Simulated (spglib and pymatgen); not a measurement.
Simulated powder pattern, Cu Kα, λ = 1.54184 Å (kinematic, ideal powder, no thermal factors, no anomalous dispersion; the 14 strongest lines at most, above 1 %, up to 2θ = 90°):

| 2θ (°) | I/Imax (%) |
|---|---|
| 10.88 | 84 |
| 15.14 | 53 |
| 16.43 | 42 |
| 25.41 | 69 |
| 25.94 | 65 |
| 29.34 | 100 |
| 29.41 | 100 |
| 30.45 | 94 |
| 42.02 | 69 |
| 42.12 | 36 |
| 42.84 | 68 |
| 43.45 | 35 |
| 52.20 | 37 |
| 53.34 | 32 |

### Question
To which candidate does the pattern belong?
A. HfF4, C2/c (No. 15), a = 11.6777 Å, b = 9.8513 Å, c = 7.6309 Å, α = γ = 90.00°, β = 126.14°
B. HfI4, C2/c (No. 15), a = 12.1837 Å, b = 12.1484 Å, c = 13.0725 Å, α = γ = 90.00°, β = 116.06°
C. HfNi3, P6₃/mmc (No. 194), a = b = 5.2201 Å, c = 21.1914 Å, α = β = 90.00°, γ = 120.00°
D. SrI2, Pbca (No. 61), a = 7.9938 Å, b = 15.4935 Å, c = 8.2903 Å, α = β = γ = 90.00°

### Answer
B, HfI4, C2/c (No. 15), a = 12.1837 Å, b = 12.1484 Å, c = 13.0725 Å, α = γ = 90.00°, β = 116.06°

Other candidates: HfNi3, DFT-relaxed, Materials Project mp-12174; SrI2, DFT-relaxed, Materials Project mp-23181; HfF4, DFT-relaxed, Materials Project mp-31033.

Structure: Materials Project mp-569059, relaxed with DFT. By spglib and pymatgen, symprec 0.01 Å.
